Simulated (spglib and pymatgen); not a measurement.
## Ce$_{4}$(CoB$_{2}$)$_{3}$ in R-3m

Space group R-3m, hexagonal axes (No. 166); a = 5.2144 Å, b = 5.2144 Å, c = 21.8789 Å, α = 90.00°, β = 90.00°, γ = 120.00°

```tsv
atom	site	symmetry	x	y	z
Ce	6c	3m	0.0000	0.0000	0.2635
Ce	6c	3m	0.0000	0.0000	0.4027
Co	3a	-3m	0.0000	0.0000	0.0000
Co	6c	3m	0.0000	0.0000	0.1134
B	18g	.2	0.3310	0.3310	0.5000
```

Describe the stacking of atomic layers parallel to (100) and the surface mesh of an ideal cut.

Surface mesh 5.214 Å × 21.879 Å, angle 90.0°, area 114.08 Å². The stacking repeats (up to a lateral shift) every 1.505 Å. Layers (atoms within 0.1 Å grouped), per mesh:

| layer | height (Å) | atoms | gap to next (Å) |
|---|---|---|---|
| 1 | 0.01 | B6 Ce4 Co3 | 1.51 |

The structure is the DFT-relaxed one (GGA, GGA+U or r2SCAN) of Materials Project entry mp-1103972. Worked out with spglib and pymatgen to 0.01 Å.
